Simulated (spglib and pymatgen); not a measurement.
ZnSe2 in Pa-3

Space group Pa-3 (No. 205); a = b = c = 6.3741 Å, α = β = γ = 90.00°

```
atom  site  symmetry       x       y       z
----  ----  --------  ------  ------  ------
Zn      4a      .-3.  0.0000  0.0000  0.0000
Se      8c       .3.  0.3915  0.3915  0.3915
```

In the conventional cell, repeated periodically, the Se atom at (0.3915, 0.3915, 0.3915) of the first cell is removed; no atom relaxes.

**Question.** What space group results, and how do the sites split?

**Answer.** Trigonal, point group 3 (order 3, from 24), Pearson symbol hR11. Geometry alone; nothing is said of energy. Sites in one of the equivalent settings:

Space group R3, hexagonal axes (No. 146); a = b = 9.0144 Å, c = 11.0403 Å, α = β = 90.00°, γ = 120.00°

| atom | site | symmetry | x | y | z |
|---|---|---|---|---|---|
| Zn | 9b | 1 | 0.0000 | 0.5000 | 0.0000 |
| Zn | 3a | 3. | 0.0000 | 0.0000 | 0.0000 |
| Se | 9b | 1 | 0.2610 | 0.2390 | 0.1305 |
| Se | 9b | 1 | 0.4057 | 0.0943 | 0.2028 |
| Se | 3a | 3. | 0.0000 | 0.0000 | 0.6085 |

Structure: Materials Project mp-1102515, relaxed with DFT. Analysis: spglib and pymatgen, 0.01 Å.
